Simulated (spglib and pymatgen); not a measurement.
**TiFe2 in P6₃/mmc**

```cif
data_Fe8Ti4
_chemical_formula_sum 'Ti4 Fe8'
_space_group_name_H-M_alt 'P63/mmc'
_space_group_IT_number 194
_space_group_name_Hall '-P 6c 2c'
_cell_length_a 4.84556
_cell_length_b 4.84556
_cell_length_c 7.83829
_cell_angle_alpha 90.000
_cell_angle_beta 90.000
_cell_angle_gamma 120.000
loop_
_atom_site_label
_atom_site_type_symbol
_atom_site_symmetry_multiplicity
_atom_site_Wyckoff_symbol
_atom_site_fract_x
_atom_site_fract_y
_atom_site_fract_z
_atom_site_occupancy
Ti1 Ti 4 f 0.33333 0.66667 0.06034 1
Fe1 Fe 6 h 0.33792 0.16896 0.25000 1
Fe2 Fe 2 a 0.00000 0.00000 0.00000 1
```

How many optical modes are there at Γ, of which symmetry, and which show in IR and Raman spectra?

Point group 6/mmm, 12 atoms in the primitive cell, 36 modes. Γ = 2A1g + A2g + 2B1g + 2E1g + 3E2g + 3A2u + B1u + 3B2u + 4E1u + 3E2u. Acoustic: A2u + E1u. IR active: 2A2u + 3E1u. Raman active: 2A1g + 2E1g + 3E2g. Silent: A2g + 2B1g + B1u + 3B2u + 3E2u. (Labels as in phonopy's character tables, standard setting.)

Coordinates from mp-2454 of the Materials Project (computed, not measured). By spglib and pymatgen, symprec 0.01 Å.
